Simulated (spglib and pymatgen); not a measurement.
# Be5Fe in F-43m

Space group F-43m (No. 216); a = 5.8386 Å, b = 5.8386 Å, c = 5.8386 Å, α = 90.00°, β = 90.00°, γ = 90.00°

| atom | site | symmetry | x | y | z |
|---|---|---|---|---|---|
| Be | 16e | .3m | 0.8758 | 0.8758 | 0.8758 |
| Be | 4b | -43m | 0.5000 | 0.5000 | 0.5000 |
| Fe | 4c | -43m | 0.2500 | 0.2500 | 0.2500 |

All Be atoms are moved by 0.15 Å along [001], the rest is kept.

Q: What space group results, and how do the sites split?

A: Orthorhombic, point group mm2 (order 4, from 24), Pearson symbol oI12. Sites in one of the equivalent settings:

Space group Imm2 (No. 44); a = b = 4.129 Å, c = 5.839 Å, α = β = γ = 90.00°

```json
[
 {"atom": "Be", "site": "4d", "symmetry": "m..", "x": "0.0000", "y": "0.2485", "z": "0.8501"},
 {"atom": "Be", "site": "4c", "symmetry": ".m.", "x": "0.2485", "y": "0.0000", "z": "0.0985"},
 {"atom": "Be", "site": "2a", "symmetry": "mm2", "x": "0.0000", "y": "0.0000", "z": "0.4743"},
 {"atom": "Fe", "site": "2b", "symmetry": "mm2", "x": "0.0000", "y": "0.5000", "z": "0.2500"}
]
```

Coordinates from mp-1025010 of the Materials Project (computed, not measured). (spglib and pymatgen; tolerance 0.01 Å.)
